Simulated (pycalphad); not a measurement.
Computed with pycalphad from the COST 507 light-alloy database (1999), at 1 atm. The data set is of 1999 and partly superseded. Diffusion is slow at the low end, where real alloys seldom reach equilibrium.

Molar enthalpy of Al-27.6Li (at.%) in equilibrium (SER reference):

```csv
T (K),H (kJ/mol),phases
1100,25.14,liquid
1050,23.60,liquid
1000,22.05,liquid
950,20.50,liquid
925,19.73,liquid
900,18.96,liquid
850,5.93,fcc + ALLI
825,4.96,fcc + ALLI
800,4.03,fcc + ALLI
750,2.24,fcc + ALLI
700,0.53,ALLI + fcc
650,-1.13,ALLI + fcc
600,-2.73,ALLI + fcc
550,-4.28,ALLI + fcc
500,-5.79,ALLI + fcc
450,-7.26,ALLI + fcc
400,-8.67,ALLI + fcc
350,-10.01,ALLI + fcc
```

Cooling from 900 K to 850 K, across the freezing range, releases 13.0 kJ/mol, or 608 J/g. The slope is 31 J/(mol K) in the liquid and 38 J/(mol K) just below the solidus, where it includes any heat of precipitation. Liquidus 884 K, solidus 869 K. Changes were sought between steps of 25 K, so a narrower field can be missed.

Database names, with the compositions (at.%) that they take in these runs: ALLI: Al 52-54 Li 46-48.
